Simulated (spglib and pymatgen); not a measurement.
```cif
data_Br24Cs8Mo4
_chemical_formula_sum 'Cs8 Mo4 Br24'
_space_group_name_H-M_alt 'Fm-3m'
_space_group_IT_number 225
_space_group_name_Hall '-F 4 2 3'
_cell_length_a 10.81535
_cell_length_b 10.81535
_cell_length_c 10.81535
_cell_angle_alpha 90.000
_cell_angle_beta 90.000
_cell_angle_gamma 90.000
loop_
_atom_site_label
_atom_site_type_symbol
_atom_site_symmetry_multiplicity
_atom_site_Wyckoff_symbol
_atom_site_fract_x
_atom_site_fract_y
_atom_site_fract_z
_atom_site_occupancy
Cs1 Cs 8 c 0.25000 0.25000 0.25000 1
Mo1 Mo 4 a 0.00000 0.00000 0.00000 1
Br1 Br 24 e 0.00000 0.00000 0.23612 1
```

**Question.** With the formal charges Cs +1, Mo +4, Br -1, give the electrostatic site potentials and the Ewald energy per formula unit.

**Answer.** Ewald energy -90.14 eV per Cs2MoBr6 (-8697 kJ/mol). Potentials: Cs (8c) -7.16 V, Mo (4a) -27.27 V, Br (24e) 9.48 V (zero of potential: the cell average). This is the point-charge term alone, without repulsion, polarisation or covalency.

Coordinates from mp-1207229 of the Materials Project (computed, not measured). (spglib and pymatgen; tolerance 0.01 Å.)
